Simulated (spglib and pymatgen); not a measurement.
Space group Cmce (No. 64); a = 5.8817 Å, b = 11.5220 Å, c = 7.8234 Å, α = 90.00°, β = 90.00°, γ = 90.00°

| atom | site | symmetry | x | y | z |
|---|---|---|---|---|---|
| Ba | 8f | m.. | 0.0000 | 0.1588 | 0.4403 |
| Cr | 8f | m.. | 0.0000 | 0.4491 | 0.3645 |
| N | 8f | m.. | 0.0000 | 0.1065 | 0.0892 |
| N | 8e | .2. | 0.2500 | 0.4074 | 0.2500 |

Task: Describe the stacking of atomic layers parallel to (100) and the surface mesh of an ideal cut.

Result: Surface mesh 7.823 Å × 11.522 Å, angle 90.0°, area 90.14 Å². The stacking repeats (up to a lateral shift) every 2.941 Å. Layers (atoms within 0.1 Å grouped), per mesh:

```
layer  height (Å)       atoms  gap to next (Å)
-----  ----------  ----------  ---------------
1            0.00  Ba4 Cr4 N4             1.47
2            1.47          N4             1.47
```

The structure is the DFT-relaxed one (GGA, GGA+U or r2SCAN) of Materials Project entry mp-1029770. Worked out with spglib and pymatgen to 0.01 Å.
